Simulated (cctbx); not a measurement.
**Symmetry from intensities**

Cell: a = 12.1260 Å, b = 11.0870 Å, c = 12.5730 Å, α = 90.00°, β = 109.15°, γ = 90.00°. Expected content of the cell: Tl4 Br28 Ga8 Cl4 Na4.

Simulated single-crystal data (cctbx): Mo Kα, λ = 0.71073 Å, to d = 0.84 Å, 50 % of the full sphere, strongest reflection 20000 counts, noise from counting, a 2 % proportional error and a noise floor of 2 counts (s.d.); no absorption, some extinction.

Tests on the unmerged data give:

```text
5620 reflections to d = 0.840 A
centring   violations  <I/sigma> of those
    A       2320 of  2816     17.1
    B       2375 of  2816     17.0
    C       2359 of  2784     16.9
    I       2360 of  2803     17.1
    R       3180 of  3748     17.1
    F       3527 of  4208     17.0
Laue class    unique    Rint  (classes that these axes allow; Friedel mates merged)
P -1             4208   0.020
P 1 2/m 1        2736   0.022
space group    extra absences  I>4sigma  <I/sigma>
P 1 2 1                 0          0         -  acentric
P 1 21 1               10          0      -0.3  acentric
P 1 m 1                 0          0         -  acentric
P 1 c 1               155          0       0.0  acentric
P 1 2/m 1               0          0         -  centric
P 1 21/m 1             10          0      -0.3  centric
P 1 2/c 1             155          0       0.0  centric
P 1 21/c 1            165          0       0.0  centric
Wilson B = 1.46 A^2   <|E^2-1|> = 0.939 (0.968 centric, 0.736 acentric)   E^2>4: 3.9 %
shell (A)         n   <I/sigma>
11.88 - 1.68    361     28.4
 1.68 - 1.33    351     25.2
 1.33 - 1.16    342     23.6
 1.16 - 1.06    341     23.0
 1.06 - 0.98    341     21.7
 0.98 - 0.92    327     19.7
 0.92 - 0.88    342     19.1
 0.88 - 0.84    331     16.8
```

**Question.** What are the lattice type, the Laue class and the likely space group?

Every centring test has many violations, so the lattice is primitive.

Rint stays low (0.020 to 0.022) up to P 1 2/m 1, the highest class in these axes.

8 settings pass the absence test. The most absences obeyed, 165, belong to P 1 21/c 1 alone.

⟨|E²−1|⟩ = 0.939 leans to a centrosymmetric structure. The Wilson B of 1.46 Å² means U ≈ 0.0185 Å².

The true group is P2_1/c (no. 14), Laue class 2/m, centrosymmetric. The tables fix it.

This is a model crystal, built by substitution and not relaxed, with assumed displacement parameters.

Cost of the run (cctbx, space-group search, NaTlGa2Br7Cl): 0.28 s of wall time on 1 thread of Arm Neoverse V2, shared host.

[Logs are printed without paths, hosts, clocks, repeated set-up lines and the standing remarks that a program may print on its own settings, such as how far it seeks lower states.]
